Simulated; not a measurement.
# What CaSiSe3 (built on the sites of a database entry of CaSiO3) distorts into, part 3 of 3

Which phase does CaSiSe3 (built on the sites of a database entry of CaSiO3) fall into along its unstable mode, and how much energy does it gain?

DFT PBEsol, scalar-relativistic, plane waves, PAW.

So far. Step 5 (Energy along the mode, all amplitudes (two of the runs …): The lowest of the steps tried is at 0.45 Å, 20.4 meV/atom below the parent; the bottom of the well need not coincide with a step. Step 7 (The new phase in its own primitive cell): The largest force component left is 0.45 meV/Å and the pressure is 0.001 GPa, within the tolerances set. The cell now holds 28.33 Å³/atom.

The structure was built from a prototype and need not be the compound's stable phase.

## 8. Modes of the new phase, k-mesh 10×6×6

A relaxed structure may still be a saddle point, so its zone-centre modes are computed. No field response is asked, since the mesh shows no gap.

The input, input.yaml:

```yaml
crystal:
  lattice:
    - [3.8422611703, 0.0, 0.0]
    - [0.0, 3.6111945364, 5.1052357033]
    - [0.0, -3.6111945364, 5.1052357033]
  atoms:
    - { symbol: Ca, position: [0.5, 0.3939443793, 0.3939443793] }
    - { symbol: Si, position: [0.0, 0.9151790492, 0.9151790492] }
    - { symbol: Se, position: [0.0, 0.5361273924, 0.0380600301] }
    - { symbol: Se, position: [0.0, 0.0380600301, 0.5361273924] }
    - { symbol: Se, position: [0.5, 0.0546033442, 0.0546033442] }
kpoints:
  mp_grid: { grid: [10, 6, 6] }
hamiltonian:
  xc: pbesol
scf:
  occupations: { method: methfessel_paxton, width: 0.2 }
output:
  eigenvalues: true
phonons:
  method: dfpt
```

Launch:

```sh
> dft run input.yaml --threads 8 --pin off --max-ram 14336MiB --backend cpu --events-out ev --progress --plain --runs-dir out
```

Numbers of over 12 decimals in the logs are rounded to 6 here.

Log:

```text
zone centre: on kpoints.mp_grid the ground state, and the responses unless they are solved on pairs of k-points, stand on 120 of the mesh's 360 k-points, reduced under 2 symmetry operations, with k and −k counted as one. Each operation leaves every solved displacement unchanged or reverses it
[...]
Crystal: 5 atoms, lattice volume = 141.672 Å³
Basis set: ecut = 420 eV, 2777 PW (Γ), exchange–correlation on 54×90×90 points (8 copies of the dense FFT grid, shifted against one another)
Bands: 38, of which v1, the nominal top of the filled ones, is band 31 counted from 1 (30 counted from 0)
Symmetry: 4 space group operations
k-points: 120 of 360 (irreducible under 2 space group operations, time reversal used)
[...]
SCF iter   1: F=—  HF=-18692.150036 eV  |F-HF|=—  |Δ(HF+E_count)|=         —  Δρ=2.47e-3  dr2=9.53e-3  ethr=1.77e-3  ⟨swp⟩=8.1  Hψ=21149  notcnv=0
[...]
SCF iter  12: F=-18692.149893 eV  HF=-18692.149893 eV  |F-HF|=3.64e-12  |Δ(HF+E_count)|=  1.82e-11  S|Δr|=    0.00e0  Δρ=2.45e-8  dr2=7.13e-13  ethr=1.00e-12  ⟨swp⟩=10.0  Hψ=21731  notcnv=0
SCF 1 converged in 12 iterations: F = -18692.149893 eV  dr2 = 7.13e-13
[...]
DFPT response loops at Γ: preconditioner auto → none (partly filled bands, converged f_vac=0.151); β = 0.50; Broyden in place of MSR1
SCF converged after 12 iterations
[...]
Free energy (F): -18692.149893 eV
[...]
Internal energy: -18692.152780 eV  (E = F + TS)
E sigma→0 (E₀):  -18692.150615 eV
Entropy (-TS):   0.002887 eV (0.577 meV/atom)
Fermi energy:    5.673406 eV
[...]
--- Band table (eV; the first three rows and the last of 120) ---
  k-point 0: bands = [... 27 lower, 4.9123, 5.1329, 5.3377, 5.7156, 5.9521, 7.4518, 8.0421, 8.7616, ... 3 higher]
  k-point 1: bands = [... 27 lower, 4.6747, 5.0800, 5.3248, 5.4900, 6.2836, 7.6855, 8.3505, 8.9407, ... 3 higher]
  k-point 2: bands = [... 27 lower, 4.0941, 4.9622, 5.3167, 5.3627, 6.5873, 8.1990, 8.7636, 9.2467, ... 3 higher]
  k-point 119: bands = [... 27 lower, 4.1549, 4.6455, 4.7538, 5.1218, 6.8894, 8.0295, 8.6649, 9.2007, ... 3 higher]
--- Phonons (Γ-DFPT): 12 representative perturbations + reference, on 120 of 360 k-points (Σ response iterations 40) ---
  k mesh reduced under 2 symmetry operations, with k and −k counted as one. Each operation leaves every solved displacement unchanged or reverses it
  ASR residual: 5.669e-5 → 0.000e0 eV/Å²; symmetrization residual: 6.235e-6 eV/Å²
  ASR residual per site (eV/Å²): 6.99e-6 5.67e-5 1.78e-5 1.78e-5 1.76e-5
[...]
non-analytic LO–TO correction: not included (Born effective charges unavailable; polar crystals: no LO–TO splitting at Γ)
```

It took 64 s on 8 threads of Intel Xeon 6975P-C (Granite Rapids), shared host; peak memory 2.3 GiB.

This step gave:

| Property | Result |
| --- | --- |
| sum-rule residual before enforcement | 5.67e-5 eV/Å² |
| point group | mm2 |
| highest optical mode at the zone centre (no LO-TO term) | 455.0 cm⁻¹ |
| lowest optical zone-centre mode | -72.97 cm⁻¹ |

Patterns of degenerate modes are one choice out of their space. The modes at Γ (shares of kinetic energy by element, %) (negative means imaginary):

```tsv
mode	frequency (cm⁻¹)	symmetry	Ca %	Si %	Se %
1	-73.0	B2	13	0	86
2	0.0	acoustic	13	9	78
3	0.0	acoustic	13	9	78
4	0.0	acoustic	13	9	78
5	67.9	A1	49	6	46
6	88.6	B1	11	13	76
7	104.0	A2	0	0	100
8	109.9	B2	1	8	91
9	165.4	A1	33	0	67
10	196.4	B2	71	0	29
11	205.6	B1	76	0	24
12	224.4	A1	5	1	94
13	272.2	B1	0	78	22
14	443.4	B2	1	83	16
15	455.0	A1	0	84	16
```

Displacements in mode 1 (-73.0 cm⁻¹), the largest set to 1:
```
Ca1  0.00 -0.73  0.00
Si2  0.00  0.04  0.00
Se3  0.00 -0.32  0.52
Se4  0.00 -0.32 -0.52
Se5  0.00  1.00  0.00
```

Displacements in mode 15 (455.0 cm⁻¹), the largest set to 1:
```
Ca1  0.00  0.00  0.01
Si2  0.00  0.00  1.00
Se3  0.00 -0.11 -0.10
Se4  0.00  0.11 -0.10
Se5  0.00  0.00 -0.15
```

Before it was imposed, the acoustic sum rule was missed by 5.7e-5 eV/Å². Small misses are needed for a sound result but don't prove that mesh and cutoff are converged. The lowest optical mode is imaginary, 73.0i cm⁻¹, so the energy falls along it.

## 9. The phases reached

The phases reached along the modes that were followed are set side by side.

Energies are those of the first relaxation, on the mesh of the frozen mode; space group, volume and gap are those of the last relaxation. Phases, by row:

```tsv
mode frozen in	space group	energy from parent (meV/atom)	volume (Å³/atom)	gap on mesh (eV)	lowest zone-centre optical mode (cm⁻¹)	largest shift (Å)
parent	Pm-3m	0	22.8	0	–	–
q = (0, -0.5, -0.5), 103i cm⁻¹	Pmma	-21.71	22.94	0	–	0.481
q = (0, -0.5, -0.5), 103i cm⁻¹	Cmmm	-43.34	22.98	0	–	0.675
q = (0, -0.5, -0.5), 103i cm⁻¹	Cmmm	-43.34	22.98	0	–	0.675
q = (0, 0, 0), 103i cm⁻¹	P4mm	-196.2	24.72	0	62.8	0.637
q = (0, 0, 0), 103i cm⁻¹	R3m	-42.31	26.06	0	-78.3	0.417
q = (0, 0, 0), 103i cm⁻¹	Amm2	-229.7	28.33	0	-73	0.956
```

## 10. Results

| Item | Value |
| --- | --- |
| unstable mode of the parent | q = (0, 0, 0), 102i cm⁻¹ |
| depth at the lowest point sampled | 20.4 meV/atom |
| largest atomic shift at that point | 0.45 Å |
| space group reached (within 0.01 Å) | Amm2 |
| energy gained over the parent (first relaxation, on the mesh of the frozen mode) | 230 meV/atom |
| volume per atom, phase reached | 28.3 Å³ |
| lowest optical zone-centre mode, phase reached | -73.0 cm⁻¹ |
| highest optical mode at the zone centre (no LO-TO term), phase reached | 455 cm⁻¹ |

Along this mode the structure falls into Amm2, 230 meV/atom below the parent. At the parent's cell the well is 20.37 meV/atom deep on the steps tried, with its lowest point at a shift of 0.45 Å. Relaxing atoms and cell changes the gain by +209.29 meV/atom against the lowest step (energies at zero smearing). Most of the total comes from this relaxation. The new phase still has an imaginary mode at the zone centre of its cell, so it is a saddle point on the way to a lower structure. Of the 6 patterns followed to their end from this parent, this one reaches the lowest energy. Each path keeps the symmetry of its pattern, so a lower phase may lie along a pattern not tried. With no gap, or one that is small against the smearing, the frequencies hang on the k mesh and the smearing, most of all near Kohn anomalies. A semilocal functional can close a gap that the real compound would have, so the metallic treatment may be an artefact of the level. The starting cell was built on a prototype and not taken from a measurement, so the phase need not exist.

[Logs are printed without paths, hosts, clocks, repeated set-up lines and the standing remarks that a program may print on its own settings, such as how far it seeks lower states.]

[Hosts, paths, dates, database ids (printed as entryN), source tags and the programs' standing remarks are cut or masked in the printed files.]
